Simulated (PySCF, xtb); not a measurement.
ReO3Cl, SMILES [O]=[Re](=[O])(=[O])[Cl], multiplicity 1.

Harmonic wavenumbers (cm⁻¹) from xtb with GFN2-xTB at its own minimum, in rising order: 174, 175, 210, 261, 261, 383, 858, 909, 909.

Question: What does B3LYP-D3(BJ)/def2-SVP (PySCF) give at its own minimum? (Estimate from the structure and the level; the computed values follow.)

Answer: 185, 185, 296, 345, 345, 425, 1007, 1007, 1042. Paired by order, the mean absolute difference is 78 cm⁻¹ and the zero-point energies are 5.9 and 6.9 kcal/mol.
